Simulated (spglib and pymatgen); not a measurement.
Simulated powder pattern, Fe Kα, λ = 1.93735 Å (kinematic, ideal powder, no thermal factors, no anomalous dispersion; the 14 strongest lines at most, above 1 %, up to 2θ = 90°):

```json
[
 {"2θ (°)": "21.64", "I/Imax (%)": "13"},
 {"2θ (°)": "30.79", "I/Imax (%)": "19"},
 {"2θ (°)": "34.53", "I/Imax (%)": "11"},
 {"2θ (°)": "37.94", "I/Imax (%)": "100"},
 {"2θ (°)": "44.10", "I/Imax (%)": "77"},
 {"2θ (°)": "46.93", "I/Imax (%)": "25"},
 {"2θ (°)": "49.63", "I/Imax (%)": "14"},
 {"2θ (°)": "54.75", "I/Imax (%)": "20"},
 {"2θ (°)": "64.13", "I/Imax (%)": "38"},
 {"2θ (°)": "68.54", "I/Imax (%)": "7.7"},
 {"2θ (°)": "74.92", "I/Imax (%)": "7.2"},
 {"2θ (°)": "77.00", "I/Imax (%)": "41"},
 {"2θ (°)": "81.12", "I/Imax (%)": "11"},
 {"2θ (°)": "87.21", "I/Imax (%)": "12"}
]
```

Task: To which candidate does the pattern belong?
A) Pr3(P3Pd10)2, Fm-3m (No. 225), a = b = c = 12.3105 Å, α = β = γ = 90.00°
B) Ce6P17Pd6, I-43m (No. 217), a = b = c = 10.3214 Å, α = β = γ = 90.00°
C) Ce3Bi4Pd3, I-43d (No. 220), a = b = c = 10.0167 Å, α = β = γ = 90.00°
D) Nd3(P3Pd10)2, Fm-3m (No. 225), a = b = c = 12.2861 Å, α = β = γ = 90.00°

Result: B, Ce6P17Pd6, I-43m (No. 217), a = b = c = 10.3214 Å, α = β = γ = 90.00°

Other candidates: Pr3(P3Pd10)2, DFT-relaxed, Materials Project mp-1209430; Nd3(P3Pd10)2, DFT-relaxed, Materials Project mp-1209966; Ce3Bi4Pd3, DFT-relaxed, Materials Project mp-582142.

Structure: Materials Project mp-504776, relaxed with DFT. Worked out with spglib and pymatgen to 0.01 Å.
